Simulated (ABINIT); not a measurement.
Input and output of a self-consistent single point for Pd (Fm-3m, 1 atom in the cell) (ABINIT).

Method of the run: PBE, PAW (JTH v2.0 PBE PAW) (plane waves; ABINIT 10.0.3).

```
CELL_PARAMETERS angstrom
      0.00000     1.95084     1.95084
      1.95084     0.00000     1.95084
      1.95084     1.95084     0.00000
ATOMIC_POSITIONS crystal
  Pd 0.00000 0.00000 0.00000
```

Reference input (self-consistent single point, DFT, PBE, plane waves, PAW (JTH v2.0 PBE PAW)): pseudos = [Pd.GGA_PBE-JTH.xml]; ecut = 24 Ha; pawecutdg = 48 Ha; pawxcdev = 0; occopt = 3; tsmear = 0.1 eV; ngkpt = 8 8 8; nshiftk = 1; shiftk = 0 0 0; potentials = JTH v2.0 PBE PAW; nband = 14; kptopt = 1. This run's input differs from it in these lines:

```diff
@@ -24,3 +24,3 @@
 nstep 50
-toldfe 1.0e-09
+toldfe 1.0e-06
 prtwf 0
```

The program printed (abridged):

```
--- !BeginCycle
solver: {iscf: 17, nstep: 50, nline: 4, wfoptalg: 10, }
tolerances: {toldfe: 1.00E-06, }
...

     iter   Etot(hartree)      deltaE(h)  residm     nres2
 ETOT  1  -124.50527513559    -1.245E+02 6.943E+01 8.060E+01
 ETOT  2  -128.83329388796    -4.328E+00 1.664E-01 4.092E+01
 ETOT  3  -128.81874504065     1.455E-02 1.193E-01 8.154E+00
 ETOT  4  -128.82300637933    -4.261E-03 8.543E-02 7.535E+00
 ETOT  5  -128.82314244694    -1.361E-04 1.450E-02 6.859E+00
   [... 14 lines left out ...]
 ETOT 20  -128.82004795567     1.470E-04 2.139E-04 7.267E-03
 ETOT 21  -128.82004413492     3.821E-06 2.324E-05 8.887E-05
 ETOT 22  -128.82004481183    -6.769E-07 6.493E-05 1.017E-05
 ETOT 23  -128.82004487382    -6.199E-08 1.608E-05 7.175E-05
 At SCF step   23, etot is converged :
  for the second time, diff in etot=  6.199E-08 < toldfe=  1.000E-06

 Cartesian components of stress tensor (hartree/bohr^3)
  sigma(1 1)= -2.19879024E-04  sigma(3 2)=  0.00000000E+00
  sigma(2 2)= -2.19879024E-04  sigma(3 1)=  0.00000000E+00
  sigma(3 3)= -2.19879024E-04  sigma(2 1)=  0.00000000E+00

 ----iterations are completed or convergence reached----

 reduced coordinates (array xred) for    1 atoms
       0.000000000000      0.000000000000      0.000000000000
 cartesian forces (eV/Angstrom) at end:
    1     -0.00000000000000    -0.00000000000000    -0.00000000000000
 frms,max,avg= 0.0000000E+00 0.0000000E+00   0.000E+00  0.000E+00  0.000E+00 e/A
 length scales=  1.000000000000  1.000000000000  1.000000000000 bohr
   [... lines left out ...]
 Fermi (or HOMO) energy (hartree) =   0.43042   Average Vxc (hartree)=  -0.46020
 Fermi (or HOMO) energy (eV) =  11.71240   Average Vxc (eV)= -12.52274
   [... lines left out ...]
'-kT*entropy'       : -2.27714429237820E-03
total_energy        : -1.28826124841230E+02
total_energy_eV     : -3.50553713425100E+03
...

-Cartesian components of stress tensor (GPa)         [Pressure=  6.4691E+00 GPa]
- sigma(1 1)= -6.46906315E+00  sigma(3 2)=  0.00000000E+00
- sigma(2 2)= -6.46906315E+00  sigma(3 1)=  0.00000000E+00
- sigma(3 3)= -6.46906315E+00  sigma(2 1)=  0.00000000E+00

 Calculation completed.
```

The run converged in 23 iterations. Against the reference run the free energy is nearly the same (within 1 meV/atom) and the pressure goes from 6.26 to 6.47 GPa.

The starting cell has typed, rounded lattice constants, without a prior relaxation at this level. Its lattice was rescaled by up to half a per cent. Spin polarisation is off. With a pressure of about 6 GPa the cell is away from its equilibrium volume at this level.

Cost on one core of a shared machine: roughly 40 s.
